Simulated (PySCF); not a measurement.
Gas-phase reaction: 3 SiO(OH)₂ + c-Si₃H₆ ⇌ 3 SiO₂ + 3 H₃SiOH

Method: PySCF energies plus ideal-gas RRHO corrections (1 bar). † marks an energy on the PBE0/def2-TZVP geometry and frequencies; other levels use their own. MP2 and CCSD(T) freeze the core. 6-31G* has spherical d functions here. All species are closed-shell singlets. B3LYP is the form with VWN-RPA correlation. SiO(OH)₂, c-Si₃H₆, H₃SiOH: computed as isolated molecules; such fragments, hydroxides, amides, oligomers or adducts are transient or little studied in the gas. MP2 isn't extrapolated to the basis-set limit; its ΔH°(298 K) is 403.7 kJ in def2-SVP and 428.9 kJ in def2-TZVPP. CCSD(T) isn't extrapolated to the basis-set limit; its ΔH°(298 K) is 427.9 kJ in def2-SVP and 469.6 kJ in def2-TZVPP. The harmonic model lacks anharmonicity and excited electronic states, which grow with temperature; levels with a mode under 35 cm⁻¹ are left out. Internal rotation in SiO(OH)₂, H₃SiOH is treated as a harmonic vibration of one conformer, which makes the entropy rough. Warning, large T1 diagnostic: SiO₂ (CCSD(T)/def2-SVP†).

ΔH° and ΔS° at 298 K: B3LYP/def2-TZVP† 426 kJ, 285 J/K; CCSD(T)/def2-SVP† 428 kJ, 285 J/K; HF/6-31G* 512 kJ, 296 J/K; M06-2X/def2-TZVP† 525 kJ, 285 J/K; MP2/def2-TZVPP† 429 kJ, 285 J/K.

**Question.** With the heat capacities included, give log10 K (1 bar) at 500, 800, 1200, 1400, 2500 K from B3LYP/def2-TZVP†, CCSD(T)/def2-SVP†, HF/6-31G*, M06-2X/def2-TZVP†, MP2/def2-TZVPP†.

**Answer.** 
| T (K) | B3LYP/def2-TZVP† | CCSD(T)/def2-SVP† | HF/6-31G* | M06-2X/def2-TZVP† | MP2/def2-TZVPP† |
|---|---|---|---|---|---|
| 500 | -29.8 | -30.0 | -38.1 | -40.1 | -30.1 |
| 800 | -13.4 | -13.6 | -18.4 | -19.9 | -13.6 |
| 1200 | -4.5 | -4.6 | -7.6 | -8.8 | -4.6 |
| 1400 | -2.0 | -2.1 | -4.6 | -5.7 | -2.1 |
| 2500 | 4.5 | 4.5 | 3.3 | 2.4 | 4.5 |
